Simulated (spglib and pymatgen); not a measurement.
## PbSe2: a form to analyse

```cif
data_Pb4Se8
_chemical_formula_sum 'Pb4 Se8'
_space_group_name_H-M_alt 'I4/mcm'
_space_group_IT_number 140
_space_group_name_Hall '-I 4 2c'
_cell_length_a 6.47727
_cell_length_b 6.47727
_cell_length_c 7.80439
_cell_angle_alpha 90.000
_cell_angle_beta 90.000
_cell_angle_gamma 90.000
loop_
_atom_site_label
_atom_site_type_symbol
_atom_site_symmetry_multiplicity
_atom_site_Wyckoff_symbol
_atom_site_fract_x
_atom_site_fract_y
_atom_site_fract_z
_atom_site_occupancy
Pb1 Pb 4 a 0.00000 0.00000 0.25000 1
Se1 Se 8 h 0.37018 0.12982 0.00000 1
```

### Question
Which lines does a powder of this crystal give with Cu Kα1 radiation (λ = 1.54056 Å)?

### Answer
Simulated powder pattern, Cu Kα1, λ = 1.54056 Å (kinematic, ideal powder, no thermal factors, no anomalous dispersion; the 30 strongest lines at most, above 1 %, up to 2θ = 90°):

```csv
2θ (°),d (Å),I/Imax (%),hkl
19.36,4.580,29,(110)
27.52,3.239,30,(200)
30.06,2.970,100,(112)
32.96,2.716,27,(211)
36.01,2.492,37,(202)
39.31,2.290,13,(220)
44.18,2.048,38,(310)
45.91,1.975,17,(222)
46.51,1.951,13,(004)
46.90,1.936,9.9,(213)
50.27,1.814,9.6,(312)
50.82,1.795,5.3,(114)
52.21,1.751,5.6,(321)
54.89,1.671,9.4,(204)
62.00,1.496,22,(402)
62.48,1.485,7.1,(224)
62.81,1.478,3.2,(323)
64.26,1.448,7.1,(420)
65.61,1.422,13,(332)
66.08,1.413,23,(314)
68.19,1.374,3.2,(215)
69.12,1.358,9.6,(422)
74.66,1.270,7.2,(510)
75.99,1.251,7.4,(116)
79.24,1.208,3.6,(512)
79.31,1.207,4.0,(206)
80.78,1.189,2.5,(521)
82.96,1.163,7.2,(424)
84.55,1.145,4.7,(440)
85.85,1.131,3.1,(226)
```

Coordinates from mp-982261 of the Materials Project (computed, not measured). Analysis: spglib and pymatgen, 0.01 Å.
